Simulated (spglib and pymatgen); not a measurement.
Space group P-3m1 (No. 164); a = b = 6.0069 Å, c = 7.7938 Å, α = β = 90.00°, γ = 120.00°

```tsv
atom	site	symmetry	x	y	z
K	2d	3m.	0.6667	0.3333	0.3087
K	1a	-3m.	0.0000	0.0000	0.0000
Yb	1b	-3m.	0.0000	0.0000	0.5000
V	2d	3m.	0.3333	0.6667	0.2438
O	2d	3m.	0.3333	0.6667	0.0227
O	6i	.m.	0.1754	0.3508	0.3205
```

Question: Generate every atomic position in the conventional cell.

Answer: 14 atoms, in fractional coordinates:

```csv
atom,x,y,z
K,0.3333,0.6667,0.6913
K,0.6667,0.3333,0.3087
K,0.0000,0.0000,0.0000
Yb,0.0000,0.0000,0.5000
V,0.3333,0.6667,0.2438
V,0.6667,0.3333,0.7562
O,0.3333,0.6667,0.0227
O,0.6667,0.3333,0.9773
O,0.1754,0.3508,0.3205
O,0.1754,0.8246,0.3205
O,0.3508,0.1754,0.6795
O,0.6492,0.8246,0.3205
O,0.8246,0.1754,0.6795
O,0.8246,0.6492,0.6795
```

Coordinates from mp-1104501 of the Materials Project (computed, not measured). Worked out with spglib and pymatgen to 0.01 Å.
